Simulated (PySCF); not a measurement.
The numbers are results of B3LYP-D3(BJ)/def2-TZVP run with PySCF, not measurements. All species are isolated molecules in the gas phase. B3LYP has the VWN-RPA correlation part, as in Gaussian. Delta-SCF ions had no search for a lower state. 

Reference species (SMILES): `[SiH3][AlH][SiH3]` (neutral, multiplicity 1).

* **HOMO–LUMO gap**: 4.51 eV
* **vertical ionisation energy (Delta-SCF)**: 9.07 eV

Changed species: `[SiH3][Al]([SiH3])[SiH3]` (3 of 3 H replaced by SiH3; the reference has 2 of 3 H replaced by SiH3).

### Question
Give the shifts of the HOMO–LUMO gap and vertical ionisation energy (Delta-SCF).

### Answer
the HOMO–LUMO gap falls by 0.17 eV, to 4.34 eV; the vertical ionisation energy (Delta-SCF) falls by 0.12 eV, to 8.95 eV.
